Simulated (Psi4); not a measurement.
C$_{2}$H$_{6}$In (SMILES [CH3][In][CH3]), doublet, geometry from GFN2-xTB (such geometries of metal compounds can be far from the true shape) (the spin is typed, not shown lowest) (core potentials on In). Base run: PBE/def2-SVP run with Psi4.

Psi4 was given this input:
```
memory 2 GB

molecule {
0 2
  In    0.22209102    0.00252529    0.26012453
  C     0.99515327    0.27581596   -1.99153319
  H     1.69127446   -0.51623116   -2.25950421
  H     1.47249947    1.24515471   -2.11914099
  H     0.10558994    0.21511946   -2.61559874
  C    -2.11912037   -0.28868504    0.67609886
  H    -2.43430131   -1.17463738    0.12790984
  H    -2.62698284    0.58874743    0.27981532
  H    -2.34673709   -0.40467801    1.73302269
}

set basis def2-svp
set reference uks

energy('pbe')
print_variables()
```

Variants of this job, named by their change:

```csv
change,ΔE vs base (kcal/mol),<S^2>,SCF cycles,dipole (D)
base,0.000,0.753,10,0.12
charge = 0; multiplicity = 4,77.0,3.757,10,2.34
charge = 1; multiplicity = 1,156.6,0.000,10,-
charge = 0; multiplicity = 6,240.4,8.756,9,2.44
charge = 1; multiplicity = 3,190.5,2.009,10,-
charge = -1; multiplicity = 1,-13.49,0.000,10,-
charge = 2; multiplicity = 2,491.9,0.762,10,-
```

Open shells are given as the SCF converged; they aren't shown to be the lowest states, and a large step between rows can be another state.

All states are at the same geometry, so the differences are vertical. Another spin state of an ion may lie lower. Anions depend strongly on diffuse functions, and one that lies above the neutral species isn't bound at this level. A row whose <S^2> is well above S(S+1) is a mixture of spin states.
